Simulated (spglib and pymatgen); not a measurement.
Simulated powder pattern, Co Kα, λ = 1.79026 Å (kinematic, ideal powder, no thermal factors, no anomalous dispersion; the 14 strongest lines at most, above 1 %, up to 2θ = 90°):

| 2θ (°) | I/Imax (%) |
|---|---|
| 31.29 | 13 |
| 32.99 | 31 |
| 37.68 | 21 |
| 39.77 | 66 |
| 41.16 | 26 |
| 42.81 | 81 |
| 44.56 | 100 |
| 52.60 | 22 |
| 55.94 | 16 |
| 57.85 | 18 |
| 74.29 | 16 |
| 75.52 | 19 |
| 75.54 | 23 |
| 77.80 | 19 |

Q: Which structure gives this pattern?
(A) Eu2B5Os3, C2 (No. 5), a = 10.7092 Å, b = 4.0632 Å, c = 8.0531 Å, α = γ = 90.00°, β = 125.11°
(B) Lu(SiOs)2, I4/mmm (No. 139), a = b = 4.1561 Å, c = 9.4294 Å, α = β = γ = 90.00°
(C) Gd(BOs)2, Fddd, origin choice 1 (No. 70), a = 6.6816 Å, b = 8.9654 Å, c = 9.8461 Å, α = β = γ = 90.00°
(D) LuB2Os, Pnma (No. 62), a = 5.8192 Å, b = 5.2628 Å, c = 6.3060 Å, α = β = γ = 90.00°

A: D, LuB2Os, Pnma (No. 62), a = 5.8192 Å, b = 5.2628 Å, c = 6.3060 Å, α = β = γ = 90.00°

Other candidates: Gd(BOs)2, DFT-relaxed, Materials Project mp-1079837; Eu2B5Os3, DFT-relaxed, Materials Project mp-582389; Lu(SiOs)2, DFT-relaxed, Materials Project mp-12101.

Coordinates from mp-1189270 of the Materials Project (computed, not measured). Analysis: spglib and pymatgen, 0.01 Å.
